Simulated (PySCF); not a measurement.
Gas-phase reaction: 4 (CH3)2Si + 2 Cl → 3 CH3SiH + CH3C(CH3)2CH3 + SiCl2

Computed with PySCF and rigid-rotor harmonic-oscillator thermochemistry at 1 bar. † marks an energy on the PBE0/def2-TZVP geometry and frequencies; other levels use their own. CCSD(T) freezes the core. 6-31G* has spherical d functions here. Open shells (unrestricted): Cl (multiplicity 2, electronic degeneracy 6); the rest are closed-shell singlets. Spin-orbit splitting is ignored; it lowers the true energy and changes the entropy of Cl. B3LYP is the form with VWN-RPA correlation. No R ln 2 is added for the mirror-image form of (CH3)2Si. (CH3)2Si, CH3SiH: computed as isolated molecules; such fragments, hydroxides, amides, oligomers or adducts are transient or little studied in the gas. CCSD(T) isn't extrapolated to the basis-set limit. The harmonic model lacks anharmonicity and excited electronic states, which grow with temperature; levels with a mode under 35 cm⁻¹ are left out. Internal rotation in (CH3)2Si, CH3SiH, CH3C(CH3)2CH3 is treated as a harmonic vibration of one conformer, which makes the entropy rough.

| level | ΔE electronic, kJ | ΔH°(298 K), kJ | ΔS°(298 K), J/K | ΔG°(2500 K), kJ |
|---|---|---|---|---|
| B3LYP/6-31G* | -515 | -517 | -170 | -36 |
| CCSD(T)/def2-SVP† | -525 | -525 | -154 | -79 |
| HF/6-31G* | -386 | -386 | -191 | 151 |
| HF/def2-TZVP† | -398 | -397 | -154 | 48 |
| PBE/def2-TZVP† | -535 | -535 | -154 | -89 |
| PBE0/def2-TZVP | -525 | -525 | -154 | -79 |
| LDA/def2-TZVP† | -626 | -626 | -154 | -180 |
| ωB97M-V/def2-TZVP† | -541 | -541 | -154 | -96 |
ΔH° is lowest at LDA/def2-TZVP† and highest at HF/6-31G*. No reference value is set beside these.
